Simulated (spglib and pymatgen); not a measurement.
```yaml
crystal:
  lattice:
    - [9.67419, 0.00000, 0.00000]
    - [-4.83709, 8.37809, 0.00000]
    - [0.00000, 0.00000, 7.54958]
  atoms:
    - { symbol: Na, position: [0.06504, 0.53252, 0.75000] }
    - { symbol: Na, position: [0.93496, 0.46748, 0.25000] }
    - { symbol: Na, position: [0.53252, 0.06504, 0.25000] }
    - { symbol: Na, position: [0.46748, 0.93496, 0.75000] }
    - { symbol: Na, position: [0.46748, 0.53252, 0.75000] }
    - { symbol: Na, position: [0.53252, 0.46748, 0.25000] }
    - { symbol: Na, position: [0.00000, 0.00000, 0.25000] }
    - { symbol: Na, position: [0.00000, 0.00000, 0.75000] }
    - { symbol: Sn, position: [0.82894, 0.65787, 0.55335] }
    - { symbol: Sn, position: [0.17106, 0.34213, 0.44665] }
    - { symbol: Sn, position: [0.17106, 0.82894, 0.05335] }
    - { symbol: Sn, position: [0.82894, 0.17106, 0.94665] }
    - { symbol: Sn, position: [0.34213, 0.17106, 0.55335] }
    - { symbol: Sn, position: [0.65787, 0.82894, 0.44665] }
    - { symbol: Sn, position: [0.17106, 0.34213, 0.05335] }
    - { symbol: Sn, position: [0.82894, 0.65787, 0.94665] }
    - { symbol: Sn, position: [0.82894, 0.17106, 0.55335] }
    - { symbol: Sn, position: [0.17106, 0.82894, 0.44665] }
    - { symbol: Sn, position: [0.65787, 0.82894, 0.05335] }
    - { symbol: Sn, position: [0.34213, 0.17106, 0.94665] }
    - { symbol: Au, position: [0.66667, 0.33333, 0.96273] }
    - { symbol: Au, position: [0.33333, 0.66667, 0.03727] }
    - { symbol: Au, position: [0.33333, 0.66667, 0.46273] }
    - { symbol: Au, position: [0.66667, 0.33333, 0.53727] }
```

Question: Convert this structure to an XYZ file.

Answer: 
```xyz
24
Lattice="9.6742 0.0000 0.0000 -4.8371 8.3781 0.0000 0.0000 0.0000 7.5496" Properties=species:S:1:pos:R:3 pbc="T T T"
Na    -1.9466     4.4615     5.6622
Na     6.7837     3.9166     1.8874
Na     4.8371     0.5449     1.8874
Na     0.0000     7.8332     5.6622
Na     1.9466     4.4615     5.6622
Na     2.8905     3.9166     1.8874
Na     0.0000     0.0000     1.8874
Na     0.0000     0.0000     5.6622
Sn     4.8371     5.5117     4.1776
Sn     0.0000     2.8664     3.3720
Sn    -2.3547     6.9449     0.4028
Sn     7.1918     1.4332     7.1468
Sn     2.4824     1.4332     4.1776
Sn     2.3547     6.9449     3.3720
Sn     0.0000     2.8664     0.4028
Sn     4.8371     5.5117     7.1468
Sn     7.1918     1.4332     4.1776
Sn    -2.3547     6.9449     3.3720
Sn     2.3547     6.9449     0.4028
Sn     2.4824     1.4332     7.1468
Au     4.8371     2.7927     7.2682
Au     0.0000     5.5854     0.2814
Au     0.0000     5.5854     3.4934
Au     4.8371     2.7927     4.0562
```

The structure is the DFT-relaxed one (GGA, GGA+U or r2SCAN) of Materials Project entry mp-570351. (spglib and pymatgen; tolerance 0.01 Å.)
